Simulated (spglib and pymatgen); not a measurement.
```
CELL_PARAMETERS angstrom
      4.86708     0.00000     0.00000
     -2.43354     4.21501     0.00000
      0.00000     0.00000     7.64239
ATOMIC_POSITIONS crystal
  Sm 0.00000 0.00000 0.26276
  Sm 0.00000 0.00000 0.73724
  Cd 0.33333 0.66667 0.47130
  Cd 0.66667 0.33333 0.52870
  In 0.66667 0.33333 0.94620
  In 0.33333 0.66667 0.05380
```

Task: Compute the reciprocal basis b1, b2, b3 (a_i·b_j = 2π δ_ij).

Result: rows in 1/Å:
```
1.2910  0.7453  0.0000
0.0000  1.4907  0.0000
0.0000  0.0000  0.8221
```

Zone volume 1.582 Å⁻³.

Task: Reduce the Γ-centred 5×5×3 Monkhorst–Pack mesh by symmetry and time reversal: how many points are left?

Result: 12 of 75.

Structure: Materials Project mp-1219107, relaxed with DFT. By spglib and pymatgen, symprec 0.01 Å.
